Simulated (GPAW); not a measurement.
# rock-salt (TiN)₁₋ₓ(TiC)ₓ at x = 0.125: the Ti K absorption edge, part 2 of 3

What does the Ti K edge look like in rock-salt (TiN)₁₋ₓ(TiC)ₓ at x = 0.125?

GPAW 26.7.0; X-ray absorption from dipole matrix elements to empty bands, plane-wave PAW LDA.

So far. Step 3 (The field without a hole): The mesh shows no gap, so the system is treated as a metal and the core electron is put at the Fermi level (neutral cell).

## (5) Spectrum with XCH, Ti atom 3

The holes are 6.0 Å apart. In GPAW the data set carries the hole's charge, so charge=0 means a charged cell and charge=-1 a neutral one. The excited electron is kept in the cell, where it fills the lowest empty states and screens the hole. After the field has converged, empty bands are computed with the density fixed and the dipole matrix elements are summed.

The absorber has 1 C at 2.11 Å, 4 N at 2.12 Å and 1 N at 2.14 Å (octahedral).

File xas.py:

```python
import numpy as np
from ase import Atoms
from ase.parallel import parprint, paropen
from gpaw import GPAW, PW, FermiDirac, Mixer, MixerDif, setup_paths
from gpaw.test import gen
setup_paths.insert(0, '.')
gen('Ti', name='fch1s', xcname='LDA', corehole=(1, 0, 1), write_xml=True)
from gpaw.mpi import world
world.barrier()

atoms = Atoms('TiNTiNTiNTiCTiNTiNTiNTiN',
    cell=[[0, 4.251, 4.251],
     [4.251, 0, 4.251],
     [4.251, 4.251, 0]],
    scaled_positions=[[0.9996698, 0.0005889, 0.9998705],
     [0.7491892, 0.2505899, 0.250011],
     [0.9971383, 0.9990576, 0.5014515],
     [0.7494151, 0.25033, 0.7498767],
     [0.9976464, 0.5029496, 0.9984022],
     [0.7494582, 0.7505029, 0.2497866],
     [0.9978501, 0.5019298, 0.5021625],
     [0.7496404, 0.7504196, 0.7499634],
     [0.5007378, 0.9994252, 0.9976315],
     [0.24936, 0.2507312, 0.2499587],
     [0.5011957, 0.9978822, 0.501516],
     [0.2496096, 0.2504117, 0.7498061],
     [0.5015472, 0.5022928, 0.9981679],
     [0.2495604, 0.7504908, 0.2498505],
     [0.4998675, 0.5003457, 0.4999696],
     [0.249341, 0.7506644, 0.7498111]],
    pbc=True)
atoms.calc = calc = GPAW(legacy_gpaw=True, mode=PW(500, force_complex_dtype=True), xc='LDA', setups={2: 'fch1s'},
    kpts={'size': (5, 5, 5), 'gamma': True}, occupations=FermiDirac(0.1),
    charge=-1, mixer=Mixer(0.1, 5, 50), maxiter=150,
    convergence={'density': 0.0001, 'eigenstates': 1e-6}, txt='scf.txt')
energy = atoms.get_potential_energy() + calc.get_reference_energy()
ef = calc.get_fermi_level()
out = dict(energy=energy, fermi=ef, forces=atoms.get_forces().tolist())
parprint(f'all-electron energy {energy:.4f} eV, Fermi level {ef:.4f} eV')
ev = np.array([[calc.get_eigenvalues(k, s) for k in range(len(calc.get_ibz_k_points()))] for s in range(calc.get_number_of_spins())])
out['homo'], out['lumo'], out['counts'] = ev[ev < ef].max(), ev[ev > ef].min(), sorted(set((ev < ef).sum((0, 2)).tolist()))
out['filled'] = (ev[:, 0] < ef).sum(1).tolist()

from ase.units import Ha
from gpaw.xas import dipole_matrix_elements
nb = int(calc.get_number_of_electrons() / 2) + 121
top, nb = nb, nb + 8 + nb // 12
nscf = calc.fixed_density(kpts={'size': (6, 6, 6), 'gamma': True}, nbands=nb,
    convergence={'bands': top, 'eigenstates': 5e-3}, maxiter=60, txt='nscf.txt')
cell = atoms.cell.array
ops = [cell.T @ U.T @ np.linalg.inv(cell.T) for U in nscf.wfs.kd.symmetry.op_scc]
E = np.arange(-6, 30, 0.1)
fwhm = np.interp(E, [4, 25], [0.94, 3.5])
Y, X, zero, highest = 0, 0, 1e9, 1e9
for spin in range(nscf.get_number_of_spins()):
    wfs = nscf.wfs
    mine = wfs.bd.get_slice()  # this rank's bands
    A = dipole_matrix_elements(wfs.setups[2])
    eps = np.zeros((wfs.kd.nibzkpts, nb))
    d = np.zeros((3, A.shape[1], wfs.kd.nibzkpts, nb), complex)
    for kpt in wfs.kpt_u:
        if kpt.s == spin and 2 in kpt.P_ani:
            eps[kpt.k, mine] = kpt.eps_n * Ha
            d[:, :, kpt.k, mine] = (kpt.weight * wfs.nspins / 2) ** 0.5 * np.inner(A, kpt.P_ani[2])
    world.sum(eps)
    world.sum(d)
    T = np.einsum('amkn,bmkn->abkn', d, d.conj()).real
    T = sum(np.einsum('ai,ijkn,bj->abkn', R, T, R) for R in ops) / len(ops)
    empty = eps > ef
    zero, highest = min(zero, eps[empty].min()), min(highest, eps[:, top - 1].min())
    lines = [(eps, T, empty)] if spin == 0 else lines + [(eps, T, empty)]
for eps, T, empty in lines:
    f = np.einsum('aakn->akn', T).reshape(3, -1)
    x = eps.ravel() - zero
    w = np.interp(x, E, fwhm) / 2.35482
    g = np.exp(-0.5 * ((E[:, None] - x) / w) ** 2) / (w * (2 * np.pi) ** 0.5)
    Y = Y + (f * empty.ravel()) @ g.T
    X = X + (f * ~empty.ravel()) @ g.T
out.update(E=E.round(2).tolist(), xas=Y.tolist(), xes=X.tolist(), zero=zero, valid=highest - zero, nk=len(eps), nb=nb)
for i in range(0, len(E), 10):
    parprint(f'{E[i]:7.2f}', *(f'{v:10.3e}' for v in Y[:, i]))
import json
with paropen('out.json', 'w') as f:
    json.dump(out, f)
```

Run with:

```
> OMP_NUM_THREADS=1 mpirun -n 4 gpaw python xas.py
```

Numbers of over 12 decimals in the logs are rounded to 6 here.

Log:

```text
Input parameters:
  charge: -1
  convergence: {density: 0.0001,
                eigenstates: 1e-06}
  kpts: {gamma: True,
         size: (5, 5, 5)}
  maxiter: 150
  mixer: {backend: pulay,
          beta: 0.1,
          method: separate,
          nmaxold: 5,
          weight: 50}
  mode: {ecut: 500.0,
         force_complex_dtype: True,
         name: pw}
  occupations: {fixmagmom: False,
                name: fermi-dirac,
                width: 0.1}
  setups: {2: fch1s}

Initialize ...

[... PAW data sets ...]

Reference energy: -191724.176775  # eV

Spin-paired calculation

[... convergence settings ...]
Symmetries present (total): 1
  [... symmetry matrices ...]

125 k-points: 5 x 5 x 5 Monkhorst-Pack grid
63 k-points in the irreducible part of the Brillouin zone
       k-points in crystal coordinates                weights
   0:     0.00000000    0.00000000    0.00000000          1/125
   1:     0.00000000    0.00000000    0.20000000          2/125
   2:     0.00000000    0.00000000    0.40000000          2/125
   3:     0.00000000    0.20000000   -0.40000000          2/125
   4:     0.00000000    0.20000000   -0.20000000          2/125
   5:     0.00000000    0.20000000    0.00000000          2/125
   6:     0.00000000    0.20000000    0.20000000          2/125
   7:     0.00000000    0.20000000    0.40000000          2/125
   8:     0.00000000    0.40000000   -0.40000000          2/125
   9:     0.00000000    0.40000000   -0.20000000          2/125
          ...
  62:     0.40000000    0.40000000    0.40000000          2/125

Wave functions: Plane wave expansion
  Cutoff energy: 500.000 eV
  Number of coefficients (min, max): 3839, 3912
  Pulay-stress correction: 0.000000 eV/Ang^3 (de/decut=0.000000)
  Using FFTW library
  Wavefunction extrapolation:
    Improved wavefunction reuse through dual PAW basis

Occupation numbers: Fermi-Dirac:
  width: 0.1000  # eV

Eigensolver
   Davidson(niter=2)

Densities:
  Coarse grid: 32*32*32 grid
  Fine grid: 64*64*64 grid
  Total Charge: 0.000000

Density mixing:
  Method: separate
  Backend: pulay
  Linear mixing parameter: 0.1
  old densities: 5
  Width of damping distribution: 1.1
  Damping of long wavelength oscillations: 50

[... Hamiltonian set-up ...]
Number of atoms: 16
Number of atomic orbitals: 136
Number of bands in calculation: 86
Number of valence electrons: 136
Bands to converge: occupied

... initialized

Initializing position-dependent things.

Density initialized from atomic densities
Creating initial wave functions:
  86 bands from LCAO basis set

                    Ti
                     Ti

               Ti   C    Ti
             N  TiTi
               N    Ti
        N    Ti   N

            N
             N
       N

Atomic positions and initial magnetic moments

Positions:
   0 Ti     4.252953    8.500046    4.252100    ( 0.0000,  0.0000,  0.0000)
   1 N      2.128054    4.247600    4.250061    ( 0.0000,  0.0000,  0.0000)
   2 Ti     6.378664    6.370505    8.485829    ( 0.0000,  0.0000,  0.0000)
   3 N      4.251879    6.373489    4.249916    ( 0.0000,  0.0000,  0.0000)
   4 Ti     6.382247    8.485203    6.379034    ( 0.0000,  0.0000,  0.0000)
   5 N      4.252231    4.247790    6.376335    ( 0.0000,  0.0000,  0.0000)
   6 Ti     4.268396    6.376554    6.375564    ( 0.0000,  0.0000,  0.0000)
[...]
13 N      4.252451    2.122996    4.251218    ( 0.0000,  0.0000,  0.0000)
  14 Ti     4.252340    4.250308    4.251906    ( 0.0000,  0.0000,  0.0000)
  15 N      6.378521    4.247396    4.251023    ( 0.0000,  0.0000,  0.0000)

Unit cell:
           periodic     x           y           z      points  spacing
  1. axis:    yes    0.000000    4.251000    4.251000    32     0.1534
  2. axis:    yes    4.251000    0.000000    4.251000    32     0.1534
  3. axis:    yes    4.251000    4.251000    0.000000    32     0.1534

  Lengths:   6.011822   6.011822   6.011822
  Angles:   60.000000  60.000000  60.000000

Effective grid spacing dv^(1/3) = 0.1674

iter:   1  -206.728144
iter:   2  -180.476993   -0.06  -0.88
iter:   3  -173.619846   -0.35  -1.12
iter:   4  -174.274751   +0.03  -1.24
iter:   5  -174.753441   -0.27  -1.35
iter:   6  -172.990446   -1.00  -1.57
iter:   7  -173.649149   -0.47  -1.60
iter:   8  -173.873000   -0.94  -1.36
iter:   9  -172.476620   -0.70  -1.58
iter:  10  -171.235450   -1.34  -1.71
iter:  11  -171.227271   -1.70  -2.44
iter:  12  -171.230239c  -2.20  -2.61
iter:  13  -171.237211c  -2.96  -2.90
iter:  14  -171.239145c  -3.40  -2.93
iter:  15  -171.234714c  -3.32  -2.97
iter:  16  -171.234255c  -3.56  -3.10
iter:  17  -171.234444c  -3.69  -3.43
iter:  18  -171.234564c  -4.14  -3.63
iter:  19  -171.234669c  -4.72  -3.78
iter:  20  -171.234765c  -5.09  -3.84
iter:  21  -171.234727c  -5.41  -3.90
iter:  22  -171.234700c  -5.53  -4.01c
iter:  23  -171.234747c  -5.95  -4.38c
iter:  24  -171.234735c  -6.11c -4.48c

Converged after 24 iterations.

Dipole moment: (0.983467, 1.488239, 1.164493) |e|*Ang

Energy contributions relative to reference atoms: (reference = -191724.176775)

Kinetic:       +113.074340
Potential:     -120.812886
External:        +0.000000
XC:            -162.289424
Entropy (-ST):   -0.215235
Local:           -1.099148
SIC:             +0.000000
--------------------------
Free energy:   -171.342353
Extrapolated:  -171.234735

Showing only first 2 kpts
 Kpt  Band  Eigenvalues  Occupancy
  0    66     10.29697    2.00000
  0    67     11.03007    1.99770
  0    68     11.03017    1.99770
  0    69     11.03747    1.99752

  1    66     10.01102    2.00000
  1    67     11.28364    1.97134
  1    68     11.28605    1.97065
[...]
Fermi level: 11.70673

No gap
No difference between direct/indirect transitions

Forces in eV/Ang:
  0 Ti    0.00899   -0.01001   -0.01673
  1 N    -0.01356    0.00686    0.01932
  2 Ti   -0.00440    0.00627   -0.51679
  3 N     0.01562    0.00710    0.02498
  4 Ti   -0.02386    0.00637    0.02084
  5 N     0.00939    0.00856    0.00976
  6 Ti   -0.02714   -0.00659    0.04602
[...]
13 N     0.00809   -0.00229    0.00455
 14 Ti   -0.00779   -0.02374   -0.01870
 15 N    -0.00390    0.00988    0.00533
Scalar-relativistic atomic LDA calculation for Ti (Titanium, Z=22)
Core hole in 1s state (1s occupation: 1.0)
600 radial gridpoints.
|------------------------------------------------|
|------------------------------------------------|
[... the atom generator's iteration count ...]

Energy contributions:
-------------------------
Kinetic:     +672.671614
XC:           -34.028348
Potential:  -1307.172598
-------------------------
Total:       -668.529332

state      eigenvalue         ekin         rmax
-----------------------------------------------
1s^1.0 :  -187.828620   240.500426        0.045
2s^2.0 :   -22.002726    43.832967        0.262
2p^6.0 :   -18.989232    43.629197        0.209
3s^2.0 :    -2.983269     9.467322        0.829
3p^6.0 :    -2.108060     8.391345        0.840
3d^2.0 :    -0.666650     5.344221        0.850
4s^2.0 :    -0.460559     1.379460        2.509
4p^0.0 :    -0.300118     0.992184        2.957
-----------------------------------------------
(units: Bohr and Hartree)

Generating PAW setup
Kinetic energy of the core from tauc = 593.006445
Cutoffs:
rc(s)=2.400
rc(p)=2.000
rc(d)=2.000
rc(vbar)=1.800
rc(comp)=2.300
rc(nct)=2.400

Kinetic energy of the core states: 589.941539
Charge: 1.0
Core electrons: 9.0
Valence electrons: 12.0
Pseudo-core charge: 0.000000
Shape function alpha=1.890
Pseudo-electron charge 5.350237
state    eigenvalue         norm
--------------------------------
3s(2) :    -2.983269     0.223229
4s(2) :    -0.460559     1.020774
3p(6) :    -2.108060     0.336604
4p(0) :    -0.300118     0.967107
3d(2) :    -0.666650     0.421304
*d    :     0.333350
--------------------------------

Diagonalizing with gridspacing h=0.050

state   all-electron     PAW
-------------------------------
3s:      -2.983269    -2.983558
3p:      -2.108060    -2.108705
3d:      -0.666650    -0.667242
*f:                   -0.026873
-------------------------------
all-electron energy -191895.4115 eV, Fermi level 11.7067 eV
[...]
27.00  4.892e-07  4.892e-07  4.896e-07
  28.00  5.733e-07  5.732e-07  5.880e-07
  29.00  6.132e-07  6.130e-07  6.356e-07
```

Wall time 7.7 min (4 MPI ranks of AMD EPYC 7B13 (Zen 3), shared host); peak memory 1.1 GiB.

The Ti K spectrum, Ti atom 3, excited-electron core hole (neutral cell) (energy from the lowest empty level; intensity scaled to a mean of 1 over the first 20 eV):

```
E (eV)  isotropic  ε ∥ x  ε ∥ z
  -2.0       0.00   0.00   0.00
  -1.4       0.00   0.00   0.00
  -0.8       0.00   0.00   0.00
  -0.2       0.01   0.01   0.02
   0.4       0.03   0.03   0.04
   1.0       0.06   0.06   0.07
   1.6       0.11   0.10   0.11
   2.2       0.18   0.16   0.22
   2.8       0.16   0.12   0.24
   3.4       0.21   0.19   0.26
   4.0       0.45   0.41   0.54
   4.6       0.49   0.44   0.59
   5.2       0.30   0.26   0.38
   5.8       0.14   0.13   0.17
   6.4       0.15   0.15   0.14
   7.0       0.30   0.32   0.26
   7.6       0.53   0.57   0.45
   8.2       0.73   0.80   0.59
   8.8       0.81   0.89   0.64
   9.4       0.80   0.86   0.67
  10.0       0.76   0.78   0.73
  10.6       0.77   0.76   0.79
  11.2       0.87   0.88   0.85
  11.8       1.12   1.17   1.01
  12.4       1.41   1.48   1.25
  13.0       1.58   1.64   1.47
  13.6       1.63   1.65   1.58
  14.2       1.65   1.67   1.62
  14.8       1.76   1.79   1.68
  15.4       1.98   2.05   1.85
  16.0       2.28   2.38   2.09
  16.6       2.52   2.63   2.31
  17.2       2.53   2.61   2.37
  17.8       2.26   2.29   2.20
  18.4       1.84   1.82   1.88
  19.0       1.46   1.41   1.55
  19.6       1.21   1.16   1.31
  20.2       1.07   1.03   1.15
  20.8       0.99   0.97   1.03
  21.4       0.93   0.92   0.94
  22.0       0.86   0.86   0.86
  22.6       0.80   0.81   0.79
  23.2       0.75   0.76   0.73
  23.8       0.72   0.73   0.70
  24.4       0.71   0.73   0.69
  25.0       0.74   0.75   0.71
  25.6       0.79   0.80   0.77
  26.2       0.88   0.89   0.87
  26.8       1.00   1.00   1.00
  27.4       1.13   1.12   1.14
  28.0       1.23   1.22   1.25
  28.6       1.30   1.29   1.33
  29.2       1.33   1.31   1.36
  29.8       1.33   1.31   1.36
```

Main maxima below 29 eV (height): 4.4 eV (0.51), 9.0 eV (0.81) and 16.9 eV (2.56). A K edge sees empty p states. The first eV above the zero hold little dipole weight, as the lowest empty bands are of d character; the main edge, of 4p character, rises through 0.6 near 8 eV above the zero.

The total-energy difference is 4970.48 eV. One term is added: -22.68 eV, since the hole is spin-paired here and a spin-polarised one costs that much less in the free atom (computed apart). The photon energy is then 4947.80 eV. The tabulated edge of the element is 4966 eV. The functional leaves an error in such absolute values: in the free atom LDA prices this hole 13.2 eV below PBE (computed apart), and PBE is itself good to a few eV.

## (6) Reference energy of the cell

The absorbing element, whose data set is made anew, changes for the next run, so it gets a reference energy of its own.

File scf.py:

```python
import numpy as np
from ase import Atoms
from ase.parallel import parprint, paropen
from gpaw import GPAW, PW, FermiDirac, Mixer, MixerDif, setup_paths
from gpaw.test import gen
setup_paths.insert(0, '.')
gen('N', name='nch1s', xcname='LDA', corehole=(1, 0, 0), write_xml=True)
from gpaw.mpi import world
world.barrier()

atoms = Atoms('TiNTiNTiNTiCTiNTiNTiNTiN',
    cell=[[0, 4.251, 4.251],
     [4.251, 0, 4.251],
     [4.251, 4.251, 0]],
    scaled_positions=[[0.9996698, 0.0005889, 0.9998705],
     [0.7491892, 0.2505899, 0.250011],
     [0.9971383, 0.9990576, 0.5014515],
     [0.7494151, 0.25033, 0.7498767],
     [0.9976464, 0.5029496, 0.9984022],
     [0.7494582, 0.7505029, 0.2497866],
     [0.9978501, 0.5019298, 0.5021625],
     [0.7496404, 0.7504196, 0.7499634],
     [0.5007378, 0.9994252, 0.9976315],
     [0.24936, 0.2507312, 0.2499587],
     [0.5011957, 0.9978822, 0.501516],
     [0.2496096, 0.2504117, 0.7498061],
     [0.5015472, 0.5022928, 0.9981679],
     [0.2495604, 0.7504908, 0.2498505],
     [0.4998675, 0.5003457, 0.4999696],
     [0.249341, 0.7506644, 0.7498111]],
    pbc=True)
atoms.calc = calc = GPAW(legacy_gpaw=True, mode=PW(500, force_complex_dtype=True), xc='LDA', setups={1: 'nch1s'},
    kpts={'size': (5, 5, 5), 'gamma': True}, occupations=FermiDirac(0.1),
    charge=0, mixer=Mixer(0.1, 5, 50), maxiter=150,
    convergence={'density': 0.0001, 'eigenstates': 1e-6}, txt='scf.txt')
energy = atoms.get_potential_energy() + calc.get_reference_energy()
ef = calc.get_fermi_level()
out = dict(energy=energy, fermi=ef, forces=atoms.get_forces().tolist())
parprint(f'all-electron energy {energy:.4f} eV, Fermi level {ef:.4f} eV')
ev = np.array([[calc.get_eigenvalues(k, s) for k in range(len(calc.get_ibz_k_points()))] for s in range(calc.get_number_of_spins())])
out['homo'], out['lumo'], out['counts'] = ev[ev < ef].max(), ev[ev > ef].min(), sorted(set((ev < ef).sum((0, 2)).tolist()))
out['filled'] = (ev[:, 0] < ef).sum(1).tolist()
import json
with paropen('out.json', 'w') as f:
    json.dump(out, f)
```

Run with:

```
> OMP_NUM_THREADS=1 mpirun -n 4 gpaw python scf.py
```

Log:

```text
Input parameters:
  convergence: {density: 0.0001,
                eigenstates: 1e-06}
  kpts: {gamma: True,
         size: (5, 5, 5)}
  maxiter: 150
  mixer: {backend: pulay,
          beta: 0.1,
          method: separate,
          nmaxold: 5,
          weight: 50}
  mode: {ecut: 500.0,
         force_complex_dtype: True,
         name: pw}
  occupations: {fixmagmom: False,
                name: fermi-dirac,
[...]
2s(2) :    -0.676924     1.071713
*s    :     0.323076
2p(3) :    -0.265967     0.952074
*p    :     0.734033
*d    :     0.000000
--------------------------------

Diagonalizing with gridspacing h=0.050

state   all-electron     PAW
-------------------------------
2s:      -0.676924    -0.677975
2p:      -0.265967    -0.268121
*d:                    0.048644
*f:                    0.076426
-------------------------------
all-electron energy -196865.8878 eV, Fermi level 11.7562 eV
[key lines of the parts left out:]
Converged after 22 iterations.
Dipole moment: (0.983712, 1.498175, 1.178644) |e|*Ang
Free energy:   -159.455118
Fermi level: 11.75624
```

The job ended after 2.6 min (4 MPI ranks; peak memory 0.46 GiB; 10 min of CPU time).

Reference energy: -196865.888 eV with the cores included.

(Continued in part 3 of 3.)

[Banner, clock and machine lines of the logs are left out without a mark of their own.]

[Logs are printed without paths, hosts, clocks, repeated set-up lines and the standing remarks that a program may print on its own settings, such as how far it seeks lower states.]

[Hosts, paths, dates, database ids (printed as entryN), source tags and the programs' standing remarks are cut or masked in the printed files.]

[Lists of maxima count a maximum above −3 eV only where it reaches 4 % of the highest in the window and stands out from its surroundings by 2 % of it (1.5 % where it reaches 55 %); shoulders and weaker maxima are passed over, and of the rest the first, up to two pre-edge ones and the few strongest are named.]
